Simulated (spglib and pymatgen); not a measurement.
## DyAl₃ in R-3m

Space group R-3m, hexagonal axes (No. 166); a = 6.070 Å, b = 6.070 Å, c = 35.774 Å, α = 90.00°, β = 90.00°, γ = 120.00°

| atom | site | symmetry | x | y | z |
|---|---|---|---|---|---|
| Dy | 3a | -3m | 0.0000 | 0.0000 | 0.0000 |
| Dy | 6c | 3m | 0.0000 | 0.0000 | 0.1309 |
| Dy | 6c | 3m | 0.0000 | 0.0000 | 0.4001 |
| Al | 9e | .2/m | 0.0000 | 0.5000 | 0.0000 |
| Al | 18h | .m | 0.5028 | 0.0055 | 0.1335 |
| Al | 18h | .m | 0.3687 | 0.1844 | 0.0661 |

Task: Decompose the zone-centre vibrations into irreducible representations and say which are IR or Raman active.

Result: Point group -3m, 20 atoms in the primitive cell, 60 modes. Γ = 6A1g + 2A2g + 8Eg + 3A1u + 9A2u + 12Eu. Acoustic: A2u + Eu. IR active: 8A2u + 11Eu. Raman active: 6A1g + 8Eg. Silent: 2A2g + 3A1u. (Labels as in phonopy's character tables, standard setting.)

The structure is the DFT-relaxed one (GGA, GGA+U or r2SCAN) of Materials Project entry mp-1106237. Worked out with spglib and pymatgen to 0.01 Å.
